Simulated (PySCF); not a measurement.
Gas-phase reaction: 2 GeF3 + 3 CF4 + 3 CCl2 = 2 GeCl3 + 3 C2F6

Method: PySCF energies plus ideal-gas RRHO corrections (1 bar). † marks an energy on the PBE0/def2-TZVP geometry and frequencies; other levels use their own. MP2 freezes the core. 6-31G* has spherical d functions here. Open shells (unrestricted): GeF3 (multiplicity 2), GeCl3 (multiplicity 2); the rest are closed-shell singlets. B3LYP is the form with VWN-RPA correlation. Ge: all electrons, no relativistic terms. GeF3, GeCl3: computed as isolated molecules; such fragments, hydroxides, amides, oligomers or adducts are transient or little studied in the gas. MP2 isn't extrapolated to the basis-set limit; its ΔH°(298 K) is -1050.1 kJ in def2-SVP and -948.5 kJ in def2-TZVPP. The harmonic model lacks anharmonicity and excited electronic states, which grow with temperature; levels with a mode under 35 cm⁻¹ are left out. Internal rotation in C2F6 is treated as a harmonic vibration of one conformer, which makes the entropy rough.

ΔH° and ΔS° at 298 K: B3LYP/6-31G* -1029 kJ, -501 J/K; B3LYP/def2-TZVP† -884 kJ, -511 J/K; HF/def2-TZVP† -917 kJ, -511 J/K; MP2/def2-TZVPP† -948 kJ, -511 J/K.

**Question.** With the heat capacities included, give log10 K (1 bar) at 500, 1200, 1400, 1800, 2500 K from B3LYP/6-31G*, B3LYP/def2-TZVP†, HF/def2-TZVP†, MP2/def2-TZVPP†.

**Answer.** 
| T (K) | B3LYP/6-31G* | B3LYP/def2-TZVP† | HF/def2-TZVP† | MP2/def2-TZVPP† |
|---|---|---|---|---|
| 500 | 81.4 | 65.7 | 69.2 | 72.5 |
| 1200 | 19.3 | 12.5 | 14.0 | 15.3 |
| 1400 | 13.1 | 7.2 | 8.4 | 9.6 |
| 1800 | 4.9 | 0.2 | 1.2 | 2.1 |
| 2500 | -2.9 | -6.4 | -5.7 | -5.0 |
